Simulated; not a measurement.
Isomers of C5H8, B3LYP-D3(BJ)/def2-TZVP minima from an xTB search, which can miss the lowest.
Isomer 1, SMILES C1=CCCC1 (charge 0, multiplicity 1):
```xyz
13

C      0.87944     1.02496     0.13228
C     -0.37620     1.28581    -0.21588
C     -1.18796     0.02826    -0.39485
C     -0.28316    -1.06321     0.22460
C      1.13930    -0.45522     0.25046
H      1.65088     1.77011     0.27811
H     -0.77807     2.27470    -0.39540
H     -1.37740    -0.15492    -1.45910
H     -2.16678     0.08116     0.08750
H     -0.32832    -2.00639    -0.31916
H     -0.60795    -1.26137     1.24746
H      1.74712    -0.80403    -0.59271
H      1.68910    -0.71987     1.15668
```
Isomer 2, SMILES C=CC(=C)C (charge 0, multiplicity 1):
| atom | x (Å) | y (Å) | z (Å) |
|---|---|---|---|
| C | 1.9831 | 0.0290 | 0.2395 |
| C | 0.8569 | -0.6672 | 0.4006 |
| C | -0.4866 | -0.2210 | 0.0347 |
| C | -1.5351 | -1.0229 | 0.2524 |
| C | -0.6503 | 1.1397 | -0.5812 |
| H | 2.9394 | -0.3780 | 0.5391 |
| H | 1.9920 | 1.0211 | -0.1930 |
| H | 0.9127 | -1.6584 | 0.8408 |
| H | -1.4106 | -2.0027 | 0.6967 |
| H | -2.5428 | -0.7246 | -0.0060 |
| H | -0.0795 | 1.2207 | -1.5096 |
| H | -1.6965 | 1.3442 | -0.8036 |
| H | -0.2828 | 1.9202 | 0.0897 |

Correlated levels freeze the cores. MP2 and its Hartree–Fock in cc-pVQZ, cc-pVTZ are density fitted.

Codes used: unnamed code (Gaussian orbitals).

The energy of isomer 2 above isomer 1 is E(isomer 2) − E(isomer 1). Total energies (hartree):

| level | isomer 2 | isomer 1 |
|---|---|---|
| HF/cc-pVTZ | -194.0281842 | -194.0434809 |
| MP2/cc-pVTZ | -194.8553515 | -194.8765128 |
| HF/cc-pVQZ | -194.0406253 | -194.0555779 |
| MP2/cc-pVQZ | -194.9187699 | -194.9398408 |
| MP2/cc-pVDZ | -194.6537791 | -194.6771055 |
| CCSD(T)/cc-pVDZ | -194.7385259 | -194.7584959 |

**Question.** Work out the energy of isomer 2 above isomer 1 at the basis-set limit: extrapolate the MP2 correlation part as X⁻³, take Hartree–Fock from the larger set, and add the CCSD(T) − MP2 difference of cc-pVDZ.

**Answer.** 
1. Differences (1 hartree = 627.509 kcal/mol): HF/cc-pVTZ 9.599; MP2/cc-pVTZ 13.279; HF/cc-pVQZ 9.383; MP2/cc-pVQZ 13.222; MP2/cc-pVDZ 14.638; CCSD(T)/cc-pVDZ 12.531.
2. Correlation parts, MP2 less HF: 3.680 in cc-pVTZ (X = 3), 3.839 in cc-pVQZ (X = 4).
3. Limit (4³·(3.839) − 3³·(3.680))/(4³ − 3³) = 3.956; with HF/cc-pVQZ it gives 13.338.
4. CCSD(T) less MP2 in cc-pVDZ: -2.106.
Result: 11.23 kcal/mol, against 13.28 at MP2/cc-pVTZ. It is an estimate of this method's limit, not of the exact value.

The program is a first-principles code.
